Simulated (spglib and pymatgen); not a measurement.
**CuH$_{12}$(IN)$_{4}$ in C2/m**

Space group C2/m (No. 12); a = 11.997 Å, b = 9.137 Å, c = 6.644 Å, α = 90.00°, β = 110.92°, γ = 90.00°

| atom | site | symmetry | x | y | z |
|---|---|---|---|---|---|
| Cu | 2b | 2/m | 0.0000 | 0.5000 | 0.0000 |
| H | 8j | 1 | 0.1093 | 0.3722 | 0.3667 |
| H | 8j | 1 | 0.1721 | 0.3207 | 0.1937 |
| H | 8j | 1 | 0.0460 | 0.2443 | 0.1878 |
| I | 4i | m | 0.0886 | 0.0000 | 0.7190 |
| I | 4i | m | 0.2939 | 0.0000 | 0.2150 |
| N | 8j | 1 | 0.0915 | 0.3416 | 0.2099 |

Question: Expand the sites to the full conventional cell.

Answer: 42 atoms, in fractional coordinates:

```tsv
atom	x	y	z
Cu	0.0000	0.5000	0.0000
Cu	0.5000	0.0000	0.0000
H	0.1093	0.3722	0.3667
H	0.1093	0.6278	0.3667
H	0.3907	0.1278	0.6333
H	0.3907	0.8722	0.6333
H	0.6093	0.1278	0.3667
H	0.6093	0.8722	0.3667
H	0.8907	0.3722	0.6333
H	0.8907	0.6278	0.6333
H	0.1721	0.3207	0.1937
H	0.1721	0.6793	0.1937
H	0.3279	0.1793	0.8063
H	0.3279	0.8207	0.8063
H	0.6721	0.1793	0.1937
H	0.6721	0.8207	0.1937
H	0.8279	0.3207	0.8063
H	0.8279	0.6793	0.8063
H	0.0460	0.2443	0.1878
H	0.0460	0.7557	0.1878
H	0.4540	0.2557	0.8122
H	0.4540	0.7443	0.8122
H	0.5460	0.2557	0.1878
H	0.5460	0.7443	0.1878
H	0.9540	0.2443	0.8122
H	0.9540	0.7557	0.8122
I	0.0886	0.0000	0.7190
I	0.4114	0.5000	0.2810
I	0.5886	0.5000	0.7190
I	0.9114	0.0000	0.2810
I	0.2061	0.5000	0.7850
I	0.2939	0.0000	0.2150
I	0.7061	0.0000	0.7850
I	0.7939	0.5000	0.2150
N	0.0915	0.3416	0.2099
N	0.0915	0.6584	0.2099
N	0.4085	0.1584	0.7901
N	0.4085	0.8416	0.7901
N	0.5915	0.1584	0.2099
N	0.5915	0.8416	0.2099
N	0.9085	0.3416	0.7901
N	0.9085	0.6584	0.7901
```

Coordinates from mp-634716 of the Materials Project (computed, not measured). By spglib and pymatgen, symprec 0.01 Å.
